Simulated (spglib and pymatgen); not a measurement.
Space group P3₁21 (No. 152); a = b = 4.4610 Å, c = 9.9120 Å, α = β = 90.00°, γ = 120.00°

| atom | site | symmetry | x | y | z |
|---|---|---|---|---|---|
| B | 3a | .2. | 0.5344 | 0.5344 | 0.0000 |
| P | 3b | .2. | 0.5352 | 0.5352 | 0.5000 |
| O | 6c | 1 | 0.4071 | 0.2715 | 0.3856 |
| O | 6c | 1 | 0.2820 | 0.4054 | 0.1098 |

In the conventional cell, repeated periodically, the P atom at (0.5352, 0.5352, 0.5000) of the first cell is removed; no atom relaxes.

Problem. Which space group has the crystal after this change?

Solution. Monoclinic, point group 2 (order 2, from 6), Pearson symbol mS34. Sites in one of the equivalent settings:

Space group C2 (No. 5); a = 7.7266 Å, b = 4.4610 Å, c = 9.9120 Å, α = β = γ = 90.00°

```
atom  site  symmetry       x       y       z
----  ----  --------  ------  ------  ------
B       4c         1  0.2328  0.2328  0.3333
B       2a         2  0.0000  0.5344  0.0000
P       4c         1  0.2324  0.2324  0.8333
O       4c         1  0.2035  0.9320  0.2811
O       4c         1  0.1358  0.7287  0.0522
O       4c         1  0.0678  0.3393  0.3856
O       4c         1  0.0617  0.3437  0.8902
O       4c         1  0.3590  0.2356  0.4432
O       4c         1  0.2973  0.4207  0.2235
```

The structure is the DFT-relaxed one (GGA, GGA+U or r2SCAN) of Materials Project entry mp-11653. Worked out with spglib and pymatgen to 0.01 Å.
